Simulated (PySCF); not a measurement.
One ligand Y is varied and pulled off as a radical: Zn(F)1–Y. Gas-phase values, no solvent. One relaxed conformer stands for each flexible species; it need not be the lowest. Multiplicities are imposed; where one is given, others were not computed. Strings in code marks are SMILES.

The HOMO from two functionals at the same geometries (PBE-D3(BJ)/def2-SVP), both in PySCF: PBE-D3(BJ)/def2-TZVP and TPSSh-D3(BJ)/def2-TZVP. 

```csv
species,PBE-D3(BJ)/def2-TZVP (eV)
Y = Cl,-7.96
Y = F,-8.58
Y = Br ([Zn(F)(Br)]),-7.58
Y = OH,-7.12
Y = NH2 ([Zn(F)(NH2)]),-6.26
Y = CH3,-7.63
```

Q: What does TPSSh-D3(BJ)/def2-TZVP give for each?

A: 
- Y = Cl: -8.61
- Y = F: -9.43
- Y = Br ([Zn(F)(Br)]): -8.17
- Y = OH: -7.84
- Y = NH2 ([Zn(F)(NH2)]): -6.84
- Y = CH3: -8.09
Over these rows, drawn at random from the members with no instability flagged (it was tested for open shells, ions and some series alone), PBE minus TPSSh-D3(BJ): mean +0.64 eV, from +0.46 eV to +0.85 eV.
